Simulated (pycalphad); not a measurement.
Effect of Al content in Ti-Al

Computed with pycalphad from the COST 507 light-alloy database (1999), at 1 atm. The data set is of 1999 and partly superseded. Amounts are mole fractions of atoms. Kinetics are ignored, which matters at the lower temperatures.

| alloy | liquidus (K) | first solid | solidus (K) | phases at 660 K |
|---|---|---|---|---|
| Ti-0.2598Al (wt.%) | 1943 | bcc | 1942 | hcp 1.00 |
| Ti-0.5207Al (wt.%) | 1944 | bcc | 1944 | hcp 1.00 |
| Ti-1.051Al (wt.%) | 1947 | bcc | 1947 | hcp 1.00 |
| Ti-2.12Al (wt.%) | … | bcc | … | hcp 1.00 |

Q: Fill in the missing entries.

A: 
- Ti-2.12Al (wt.%), liquidus (K): 1954
- Ti-2.12Al (wt.%), solidus (K): 1952
